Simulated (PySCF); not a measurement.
Gas-phase reaction: IF5 + BrF = IBr + 6 F

Energies from PySCF, thermal terms from the rigid-rotor harmonic-oscillator model, ideal gas at 1 bar. † marks an energy on the PBE0/def2-TZVP geometry and frequencies. MP2 and CCSD(T) freeze the core. Open shells (unrestricted): F (multiplicity 2); the rest are closed-shell singlets. Spin-orbit splitting is ignored; it lowers the true energy and changes the entropy of F. B3LYP is the form with VWN-RPA correlation. I: scalar-relativistic def2 core potential, no spin-orbit coupling. Br: all electrons, no relativistic terms. MP2 isn't extrapolated to the basis-set limit. CCSD(T) isn't extrapolated to the basis-set limit.

MP2/def2-SVP† gives ΔH°(298 K) = 1174 kJ.

Problem. What do CCSD(T)/def2-SVP†, PBE0/def2-SVP†, B3LYP/def2-TZVP† give?

Solution. CCSD(T)/def2-SVP†: 1026 kJ; PBE0/def2-SVP†: 1210 kJ; B3LYP/def2-TZVP†: 1366 kJ. For scale, ΔH°(298 K) is 1174 kJ at this level, 1394 kJ at ωB97M-V/def2-TZVP†, and runs from 411 to 2024 kJ over the 18 levels computed.
